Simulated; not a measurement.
HNa, triplet, at the geometry of the source list (a higher spin typed on purpose: for a closed-shell molecule this is an excited state). Base run: the program with CAM-B3LYP/pcseg-1.

Input for the program:
Input for the program:
```yaml
crystal:
  periodic: [false, false, false]
  atoms:
    - {symbol: Na, position_ang: [0.43450000, 0.13180000, -0.63540000]}
    - {symbol: H, position_ang: [-0.43450000, -0.13180000, 0.63540000]}
basis:
  gaussian:
    orbitals: pcseg-1.json
hamiltonian:
  xc: cam_b3lyp
magnetization: {spin_polarized: true, initial_magnetization: 2}
```
The basis file holds pcseg-1 in the JSON format of the Basis Set Exchange.

Each row names what was changed in the base input (with any setting that the change needs).

```tsv
change	basis functions	E (Eh)
base	15	-162.70339
basis = STO-3G	10	-160.44427
basis = pcseg-0	12	-162.50459
basis = 6-31G	15	-162.69416
basis = aug-pcseg-1	23	-162.70564
basis = cc-pVDZ	23	-162.70749
basis = 6-31G**	24	-162.69570
basis = 6-31+G*	25	-162.69519
basis = 6-311G**	33	-162.70510
basis = aug-cc-pVDZ	36	-162.70864
basis = 6-311++G**	38	-162.70534
basis = 6-311+G(2d,p)	41	-162.70553
basis = aug-cc-pVTZ	73	-162.71598
```

Totals compare only among sets that treat the same electrons; sets with core potentials leave the core out.
